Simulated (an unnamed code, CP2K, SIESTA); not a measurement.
## RbCaI3 (P1, 5 atoms in the cell) computed with different codes at matched settings

Band-structure calculation.

```
CELL_PARAMETERS angstrom
      4.39332    -4.38915     0.00000
      4.39332     4.38915     0.00000
     -0.00628     0.00000     6.20769
ATOMIC_POSITIONS crystal
  Rb 0.00696 0.99652 0.00310
  Ca 0.50439 0.50889 0.47859
  I  0.49953 0.00324 0.48004
  I  0.00407 0.50643 0.48594
  I  0.49020 0.49006 0.99021
```

Shared settings, as the unnamed code writes them: kpoints.mp_grid.grid = 2 2 2; scf.occupations.method = fixed. Potentials and cutoffs stand in the table.

| code | model | gap along the path (eV) | smallest direct gap (eV) | cutoff |
|---|---|---|---|---|
| SIESTA | GGA PBEsol, numerical atomic orbitals TZP, PseudoDojo PBEsol standard norm-conserving potentials (rewritten from UPF to PSML) | 3.12 | 3.56 | grid 300 Ry |
| unnamed code | PBEsol, PAW files made with PBE | 3.32 | 3.64 | 30.9 Ry |
| CP2K | PBEsol, GPW, DZVP-MOLOPT-PBE-GTH basis, GTH-PBE potentials (POTENTIAL_UZH) | 3.09 | 3.45 | grid 500 Ry |

On the unnamed code's run: spin-orbit coupling is off.

The spread over the programs that give each value: gap along the path within 0.23 eV; smallest direct gap within 0.19 eV.

SIESTA and CP2K use small atom-centred bases, whose incompleteness enters pressures, forces and empty levels differently from a plane-wave cutoff.

The starting cell comes from a database of computed structures (which also holds hypothetical and non-ambient phases and stackings), without a prior relaxation at this level. Its atoms were displaced at random from the sites of space group no. 8.

Left out of this page: Quantum ESPRESSO and Elk (not drawn, or without a comparable value); ABINIT (stopped by limits of time or memory).

Keys are those of the unnamed code.
